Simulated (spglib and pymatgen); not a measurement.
Nb3SiNi2: a form to analyse

A powder of Nb$_{3}$SiNi$_{2}$ is cubic.

Simulated powder pattern, Fe Kα, λ = 1.93735 Å (kinematic, ideal powder, no thermal factors, no anomalous dispersion; the 18 strongest lines at most, above 1 %, up to 2θ = 90°):

```tsv
2θ (°)	I/Imax (%)
28.28	4.1
33.29	3.3
34.82	5.8
40.42	18
44.23	9.0
50.06	42
53.33	100
58.49	34
62.43	8.4
76.17	6.9
83.12	12
89.98	8.6
```

Task: Assign Miller indices and find the cell.

Result: With 1/d² = (h² + k² + l²)/a², the values of sin²θ stand in the ratios 8 : 11 : 12 : 16 : 19 : 24 : 27 : 32 : 36 : 51 : 59 : 67. Centring F, a = 11.215 Å, b = 11.215 Å, c = 11.215 Å, α = 90.00°, β = 90.00°, γ = 90.00°. Lines: 28.28° (220), 33.29° (311), 34.82° (222), 40.42° (400), 44.23° (331), 50.06° (422), 53.33° (511)+(333), 58.49° (440), 62.43° (442), 76.17° (551)+(711), 83.12° (731)+(553), 89.98° (733). The structure behind the pattern has space group Fd-3m, origin choice 1 (No. 227); the lines alone need not fix it.

Structure: Materials Project mp-540747, relaxed with DFT. Analysis: spglib and pymatgen, 0.01 Å.
